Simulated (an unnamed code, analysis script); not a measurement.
Entries from a set of simulations; values are calculated unless marked as measured.

### Collinear and non-collinear states of CrSBr

Symmetry: Pmmn, No. 59, orthorhombic system. The conventional cell has a = 3.540 Å, b = 4.755 Å, c = 8.394 Å, α = 90.00°, β = 90.00°, γ = 90.00°. Cr has 4 S at 2.39 to 2.42 Å and 2 Br at 2.51 Å nearest. Nearest to S lie 4 Cr at 2.39 to 2.42 Å. Nearest to Br lie 2 Cr at 2.51 Å. Farther neighbours and most contacts between anions are not listed.

```
Cr S Br
1.0
    -3.54046   -4.75547    0.00000
    -3.54046    4.75547    0.00000
     0.00000    0.00000   -8.39404
Cr S Br
4 4 4
Cartesian
  -1.7702 0.0000 -1.0178
  -5.3107 0.0000 -1.0178
  -3.5405 2.3777 -7.3762
  -3.5405 -2.3777 -7.3762
  -1.7702 2.3777 -0.5918
  -1.7702 -2.3777 -0.5918
  -3.5405 0.0000 -7.8023
  0.0000 0.0000 -7.8023
  -3.5405 0.0000 -2.8040
  0.0000 0.0000 -2.8040
  -1.7702 2.3777 -5.5901
  -1.7702 -2.3777 -5.5901
```

| Item | Value |
| --- | --- |
| method | PBE with U = 3.5 eV on Cr d, PAW set soft_2; spinors, patterns of moment directions started one by one (and 2 further levels or steps) |
| program | unnamed code and analysis script 1 |
| settings of one run | cutoff 420 eV, 4×4×3 k-mesh, Fermi-Dirac occupations, smearing width 0.05 eV, patterns started 6 |
| cost | 7 runs, 90 min in all on 2 threads of Arm Neoverse V2, shared host (the runs of this entry) |
| notes | Without spin–orbit coupling only the angles between moments count. Only the listed patterns were tried. |
| lowest state found | ferromagnetic |
| mean cosine between nearest magnetic neighbours there | 1.0 |
| net moment of the lowest state | 12 μB a cell |
| mean moment in the lowest state | 2.94 μB |

The lowest state found is ferromagnetic, reached from the start «ferro», 61.1 meV a magnetic atom under the next one (antiferromagnetic). No result came from «random 1», «tetrahedral» and «random 2».

[Logs and program files are shortened in this print: banners, set-up blocks, solver, clock and traceback lines can be left out without a mark of their own.]

[Logs are printed without paths, hosts, clocks, repeated set-up lines and the standing remarks that a program may print on its own settings, such as how far it seeks lower states.]

[Hosts, paths, dates, database ids (printed as entryN), source tags and the programs' standing remarks are cut or masked in the printed files.]
